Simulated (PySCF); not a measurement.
Gas-phase reaction: GaHCl₂ + 2 HCl ⇌ GaH₃ + 4 Cl

Computed with PySCF (xtb for GFN2) and rigid-rotor harmonic-oscillator thermochemistry at 1 bar. † marks an energy on the PBE0/def2-TZVP geometry and frequencies; other levels use their own. 6-31G* has spherical d functions here. Open shells (unrestricted): Cl (multiplicity 2, electronic degeneracy 6); the rest are closed-shell singlets. GFN2 has no spin-polarisation term. Spin-orbit splitting is ignored; it lowers the true energy and changes the entropy of Cl. B3LYP is the form with VWN-RPA correlation. Ga: all electrons, no relativistic terms. GaHCl₂, GaH₃: computed as isolated molecules; such fragments, hydroxides, amides, oligomers or adducts are transient or little studied in the gas. The harmonic model lacks anharmonicity and excited electronic states, which grow with temperature; levels with a mode under 35 cm⁻¹ are left out.

ΔH° and ΔS° at 298 K: B3LYP/6-31G* 977 kJ, 216 J/K; GFN2-xTB 1109 kJ, 216 J/K; HF/def2-TZVP† 780 kJ, 218 J/K; PBE0/def2-SVP† 1063 kJ, 218 J/K; LDA/def2-TZVP† 1253 kJ, 218 J/K.

### Question
With the heat capacities included, give log10 K (1 bar) at 500, 600, 1000, 2000, 2500 K from B3LYP/6-31G*, GFN2-xTB, HF/def2-TZVP†, PBE0/def2-SVP†, LDA/def2-TZVP†.

### Answer
| T (K) | B3LYP/6-31G* | GFN2-xTB | HF/def2-TZVP† | PBE0/def2-SVP† | LDA/def2-TZVP† |
|---|---|---|---|---|---|
| 500 | -90.8 | -104.6 | -70.1 | -99.6 | -119.5 |
| 600 | -73.7 | -85.2 | -56.5 | -81.1 | -97.7 |
| 1000 | -39.6 | -46.4 | -29.2 | -44.0 | -53.9 |
| 2000 | -13.8 | -17.2 | -8.5 | -15.9 | -20.9 |
| 2500 | -8.6 | -11.3 | -4.4 | -10.3 | -14.2 |
